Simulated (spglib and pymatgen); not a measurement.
Space group Pmmm (No. 47); a = 3.8777 Å, b = 3.9391 Å, c = 11.8536 Å, α = 90.00°, β = 90.00°, γ = 90.00°

| atom | site | symmetry | x | y | z |
|---|---|---|---|---|---|
| Ba | 2t | mm2 | 0.5000 | 0.5000 | 0.1799 |
| Sm | 1h | mmm | 0.5000 | 0.5000 | 0.5000 |
| Cu | 2q | mm2 | 0.0000 | 0.0000 | 0.3494 |
| Cu | 1a | mmm | 0.0000 | 0.0000 | 0.0000 |
| O | 2q | mm2 | 0.0000 | 0.0000 | 0.1586 |
| O | 2r | mm2 | 0.0000 | 0.5000 | 0.3744 |
| O | 2s | mm2 | 0.5000 | 0.0000 | 0.3746 |
| O | 1e | mmm | 0.0000 | 0.5000 | 0.0000 |

How many optical modes are there at Γ, of which symmetry, and which show in IR and Raman spectra?

Point group mmm, 13 atoms in the primitive cell, 39 modes. Γ = 5Ag + 5B2g + 5B3g + 8B1u + 8B2u + 8B3u. Acoustic: B1u + B2u + B3u. IR active: 7B1u + 7B2u + 7B3u. Raman active: 5Ag + 5B2g + 5B3g. Silent: none. (Labels as in phonopy's character tables, standard setting.)

Structure: Materials Project mp-21451, relaxed with DFT. Analysis: spglib and pymatgen, 0.01 Å.
